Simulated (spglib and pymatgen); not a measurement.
```cif
data_Bi8Na24O24
_chemical_formula_sum 'Na24 Bi8 O24'
_space_group_name_H-M_alt 'I-43m'
_space_group_IT_number 217
_space_group_name_Hall 'I -4 2 3'
_cell_length_a 9.59268
_cell_length_b 9.59268
_cell_length_c 9.59268
_cell_angle_alpha 90.000
_cell_angle_beta 90.000
_cell_angle_gamma 90.000
loop_
_atom_site_label
_atom_site_type_symbol
_atom_site_symmetry_multiplicity
_atom_site_Wyckoff_symbol
_atom_site_fract_x
_atom_site_fract_y
_atom_site_fract_z
_atom_site_occupancy
Na1 Na 24 g 0.12324 0.12324 0.59797 1
Bi1 Bi 8 c 0.14178 0.14178 0.14178 1
O1 O 24 g 0.12823 0.12823 0.35736 1
```

Problem. Treat the ions as point charges Na +1, Bi +3, O -2: what are the Madelung potentials and the lattice sum per formula unit?

Solution. Ewald energy -115.30 eV per Na3BiO3 (-11125 kJ/mol). Potentials: Na (24g) -14.77 V, Bi (8c) -24.21 V, O (24g) 18.94 V (zero of potential: the cell average). This is the point-charge term alone, without repulsion, polarisation or covalency.

The structure is the DFT-relaxed one (GGA, GGA+U or r2SCAN) of Materials Project entry mp-27914. (spglib and pymatgen; tolerance 0.01 Å.)
